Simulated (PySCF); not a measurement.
Gas-phase reaction: B + H = BH

Method: PySCF energies (xtb for GFN2) plus ideal-gas RRHO corrections (1 bar). The comparison is the NASA 1993 polynomial table, which mixes measured and estimated data. † marks an energy on the PBE0/def2-TZVP geometry and frequencies; other levels use their own. Open shells (unrestricted): B (multiplicity 2), H (multiplicity 2); the rest are closed-shell singlets. GFN2 has no spin-polarisation term. Spin-orbit splitting is ignored; it lowers the true energy and changes the entropy of B. The table's entry may be an old estimate for BH (not checked at source).

M06-2X/def2-TZVP† gives ΔH°(298 K) = -342.9 kJ.

Q: What does GFN2-xTB give, and where does the table lie?

A: GFN2-xTB: -560.0 kJ. Table: -335.3 kJ.
